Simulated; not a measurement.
Worked example: self-consistent single point of Mg2TeS (R3m, 4 atoms in the cell) in the unnamed code.

Method: PBE0, default PAW files made with PBE (plane waves; the unnamed code).

```
CELL_PARAMETERS angstrom
      2.15477     1.24406     7.08151
     -2.15477     1.24406     7.08151
      0.00000    -2.48811     7.08151
ATOMIC_POSITIONS crystal
  Mg 0.99072 0.99072 0.99072
  Mg 0.51005 0.51005 0.51005
  Te 0.12309 0.12309 0.12309
  S  0.62611 0.62611 0.62611
```

Reference input (self-consistent single point, DFT, HSE06, plane waves, default PAW files made with PBE): basis.ecutwfc = 420 eV; kpoints.mp_grid.grid = 4 4 4; hamiltonian.xc = hse06; hamiltonian.pseudopotentials = {kind: paw} (the program's default PAW files); scf.occupations.method = fixed. This run's input differs from it in these lines:

Input for the unnamed code:
```diff
@@ -15,3 +15,3 @@
 hamiltonian:
-  xc: hse06
+  xc: pbe0
   pseudopotentials: { kind: paw }
```

Output, abridged:

```
   [... inner SCF lines left out ...]
SCF 1 stopped early in 3 iterations: F = -11733.951729 eV  dr2 = 2.47e-5
Functional: x = 0.75 pbe(κ = 0.804, μ = 0.2195149727645171) + 0.25 exact, c = pbe(β = 0.06672455060314922)
Exchange kernel: α = 0.2500, full range, Wigner–Seitz truncation, v(0) = 12502.1538 eV·Å³, q-mesh 4×4×4, nearest image of the exchange supercell L = 17.24 Å, …
SCF 2 stopped early in 7 iterations: F = -11739.569415 eV  dr2 = 1.16e-6
hybrid outer 1: dexx = +9.197e-3 eV, tail = 1.09e-4 eV
Exchange kernel: α = 0.2500, full range, Wigner–Seitz truncation, v(0) = 12502.1538 eV·Å³, q-mesh 4×4×4, nearest image of the exchange supercell L = 17.24 Å, …
SCF 3 converged in 5 iterations: F = -11739.569399 eV  dr2 = 7.58e-10
hybrid outer 2: dexx = +6.928e-7 eV, tail = 3.77e-8 eV, Δε = 2.61e-3 eV (about 1.11e-4 eV left of the loop's levels), ΔF = 5.48e-4 eV/Å (tail 3.23e-4)
hybrid SCF converged: 2 outer / 12 inner (+3 warm-up), last move |dexx| = 6.93e-7 eV, tail = 3.77e-8 eV
Stability not checked (fock_operator)
Free energy (F): -11739.569399 eV
Frozen-core exchange: fock
Internal energy: -11739.569399 eV  (E = F + TS)
E sigma→0 (E₀):  -11739.569399 eV
Fermi energy:    3.673888 eV
--- Forces (eV/Å), atoms counted from 1 ---
  atom   1  Mg     0.00000000     0.00000000     0.02685004
  atom   2  Mg     0.00000000     0.00000000     0.01416403
  atom   3  Te     0.00000000     0.00000000    -0.00142087
  atom   4  S     -0.00000000     0.00000000    -0.03963240
--- Stress (GPa, compression-positive) ---
       -0.915342      -0.000000      -0.000000
       -0.000000      -0.915342       0.000000
       -0.000000       0.000000      -1.070874
  P = ⅓ Tr σ = -0.9672 GPa (-9.672 kbar)
  The stress holds the Pulay correction. Without it, at fixed plane waves, as pw.x and ABINIT print it: P = -0.9807 GPa
```

The run converged, with 15 iterations in all over 3 SCF loops. Against the reference run the pressure hardly changes (-0.93 to -0.97 GPa), the largest force hardly changes (0.039 to 0.040 eV/Å) and the gap on the mesh goes from 2.299 to 2.963 eV.

The starting cell comes from a database of computed structures (which also holds hypothetical and non-ambient phases and stackings), without a prior relaxation at this level. Its lattice was rescaled by a random factor within 2.5 % of one. Spin-orbit coupling is off. The unnamed code's pressure includes its estimate of the finite-basis (Pulay) stress.

Cost on one core of a shared machine: roughly 2 min.
